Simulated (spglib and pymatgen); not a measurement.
An unreduced description of a crystal follows.

```
K2CrPCO7
1.0
    7.53910     8.73058    -6.06124
   -2.67673     2.44793    10.65225
   -1.85653    -2.85741     9.10852
C Cr K O P
2 2 4 14 2
Direct
  0.79268   0.50973   0.12045
  0.29268   0.46733   0.87305
  0.79268   0.46693   0.91065
  0.29268   0.51013   0.08285
  0.01838   0.25673   0.94585
  0.06698   0.72033   0.04765
  0.56698   0.70813   0.04305
  0.51838   0.26893   0.95045
  0.60368   0.19863   0.69115
  0.79268   0.53423   0.22285
  0.79268   0.30233   0.26365
  0.29268   0.28303   0.47235
  0.79268   0.69083   0.84985
  0.98168   0.82063   0.44715
  0.79268   0.13103   0.16415
  0.48168   0.77843   0.30235
  0.29268   0.84603   0.82935
  0.29268   0.44283   0.77065
  0.79268   0.69403   0.52115
  0.10368   0.15643   0.54635
  0.29268   0.67473   0.72985
  0.29268   0.28623   0.14365
  0.29268   0.01413   0.78805
  0.79268   0.96293   0.20545
```

### Question
Find the space group, the conventional cell and the occupied Wyckoff positions.

### Answer
Monoclinic, point group 2/m, Pearson symbol mP24; the primitive cell holds 24 atoms. Sites, in one of the equivalent choices of origin:

Space group P2₁/m (No. 11); a = 5.5859 Å, b = 6.6984 Å, c = 9.7250 Å, α = γ = 90.00°, β = 90.45°

```
atom  site  symmetry       x       y       z
----  ----  --------  ------  ------  ------
K       4f         1  0.2439  0.0243  0.2584
Cr      2e         m  0.2284  0.2500  0.8577
P       2e         m  0.7244  0.2500  0.0669
C       2e         m  0.2712  0.2500  0.6051
O       2e         m  0.2957  0.2500  0.4782
O       2e         m  0.0638  0.2500  0.6693
O       2e         m  0.4523  0.2500  0.6946
O       4f         1  0.7711  0.0610  0.1565
O       2e         m  0.1075  0.7500  0.0599
O       2e         m  0.4555  0.2500  0.0201
```

Structure: Materials Project mp-756910, relaxed with DFT. Worked out with spglib and pymatgen to 0.01 Å.
